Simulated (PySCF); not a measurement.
Gas-phase reaction: 2 CH3I = I2 + C2H6

Computed with PySCF and rigid-rotor harmonic-oscillator thermochemistry at 1 bar. † marks an energy on the PBE0/def2-TZVP geometry and frequencies. All species are closed-shell singlets. B3LYP is the form with VWN-RPA correlation. I: scalar-relativistic def2 core potential, no spin-orbit coupling.

PBE0/def2-QZVP† gives ΔH°(298 K) = -53 kJ.

What do B3LYP/def2-TZVP†, ωB97X-V/def2-TZVP†, r2SCAN/def2-TZVP† give?

B3LYP/def2-TZVP†: -53 kJ; ωB97X-V/def2-TZVP†: -47 kJ; r2SCAN/def2-TZVP†: -47 kJ. For scale, ΔH°(298 K) is -53 kJ at this level, -48 kJ at ωB97M-V/def2-TZVP†, and runs from -104 to -30 kJ over the 18 levels computed.
